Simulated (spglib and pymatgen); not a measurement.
Space group P2₁2₁2₁ (No. 19); a = 3.9320 Å, b = 6.1962 Å, c = 13.1821 Å, α = 90.00°, β = 90.00°, γ = 90.00°

```
atom  site  symmetry       x       y       z
----  ----  --------  ------  ------  ------
Lu      4a         1  0.2179  0.2462  0.1342
Cu      4a         1  0.2065  0.1518  0.4436
S       4a         1  0.2218  0.0190  0.7927
S       4a         1  0.7160  0.0157  0.0400
```

Question: Which lines does a powder of this crystal give with Ag Kα radiation (λ = 0.560885 Å)?

Answer: Simulated powder pattern, Ag Kα, λ = 0.560885 Å (kinematic, ideal powder, no thermal factors, no anomalous dispersion; the 30 strongest lines at most, above 1 %, up to 2θ = 30°):

```tsv
2θ (°)	I/Imax (%)	hkl
5.73	38	(011)
8.98	92	(013)
9.53	23	(102)
9.76	20	(004)
9.99	100	(111)
10.39	19	(020)
12.15	66	(113)
12.75	15	(104)
13.46	11	(121)
14.11	73	(122)
14.27	40	(024)
15.61	17	(115)
15.80	12	(031)
16.40	27	(200)
16.82	51	(106)
17.26	11	(033)
17.82	21	(131)
17.91	23	(017)
18.32	11	(132)
18.73	25	(213)
19.12	13	(204)+(133)
19.81	13	(126)
21.51	17	(135)
21.81	22	(224)
22.98	17	(142)
24.16	13	(119)
24.38	15	(217)
26.91	10	(146)
27.32	8.3	(322)
28.00	9.7	(1 2 10)
```

The structure is the DFT-relaxed one (GGA, GGA+U or r2SCAN) of Materials Project entry mp-1105845. Analysis: spglib and pymatgen, 0.01 Å.
